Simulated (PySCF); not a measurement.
Computed shifts of a molecule GeH₈N₂Si, PBE/pcSseg-1 (PySCF), GIAO, gas phase, atoms alike by connectivity averaged where their shifts nearly agree, in ppm (number of nuclei): ²⁹Si: -35.2 (1). ¹⁵N: 32.2 (1), 25.9 (1). ¹H: 5.37 (2), 5.15 (3), 0.85 (1), 0.63 (1), -0.01 (1). References: ²⁹Si against TMS (σ = 335.4 ppm); ¹⁵N against NH3 (σ = 267.0 ppm); ⁷³Ge against GeH4 (σ = 1614.4 ppm); ¹H against TMS (σ = 31.49 ppm), references at their B3LYP-D3(BJ)/def2-TZVP geometries, non-relativistic. Geometry optimised at r2SCAN-D4/def2-SVP. One conformer was computed; it need not be the lowest.

Question: Pick the molecule that these values belong to.
A) [NH2][GeH2][NH][SiH3]
B) [NH2][GeH]([NH2])[SiH3]
C) N[SiH](N)[GeH3]
D) N[SiH2][NH][GeH3]

Answer: D, N[SiH2][NH][GeH3]
